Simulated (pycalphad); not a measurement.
CALPHAD calculation (pycalphad, COST 507 light-alloy database (1999)), 1 atm. These are 1990s assessments: newer ones move some temperatures and phases. Diffusion is slow at the low end, where real alloys seldom reach equilibrium.

### Question
How does the equilibrium phase assembly of Mo-0.44Ti (at.%) change on cooling from 3100 K to 550 K?

### Answer
```json
[
 {"T (K)": "2893.0", "phases above": "liquid", "phases below": "bcc + liquid"},
 {"T (K)": "2891.2", "phases above": "bcc + liquid", "phases below": "bcc"}
]
```
Changes were sought between steps of 75 K, so a narrower field can be missed.
